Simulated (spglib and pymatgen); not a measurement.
```cif
data_H2Ce2Se2
_chemical_formula_sum 'Ce2 H2 Se2'
_space_group_name_H-M_alt 'P63/mmc'
_space_group_IT_number 194
_space_group_name_Hall '-P 6c 2c'
_cell_length_a 4.04213
_cell_length_b 4.04213
_cell_length_c 8.03134
_cell_angle_alpha 90.000
_cell_angle_beta 90.000
_cell_angle_gamma 120.000
loop_
_atom_site_label
_atom_site_type_symbol
_atom_site_symmetry_multiplicity
_atom_site_Wyckoff_symbol
_atom_site_fract_x
_atom_site_fract_y
_atom_site_fract_z
_atom_site_occupancy
Ce1 Ce 2 c 0.33333 0.66667 0.25000 1
H1 H 2 d 0.66667 0.33333 0.25000 1
Se1 Se 2 a 0.00000 0.00000 0.00000 1
```

Do the factor-group analysis of the Γ-point phonons.

Point group 6/mmm, 6 atoms in the primitive cell, 18 modes. Γ = 2B1g + 2E2g + 3A2u + B2u + 3E1u + E2u. Acoustic: A2u + E1u. IR active: 2A2u + 2E1u. Raman active: 2E2g. Silent: 2B1g + B2u + E2u. (Labels as in phonopy's character tables, standard setting.)

Coordinates from mp-24011 of the Materials Project (computed, not measured). By spglib and pymatgen, symprec 0.01 Å.
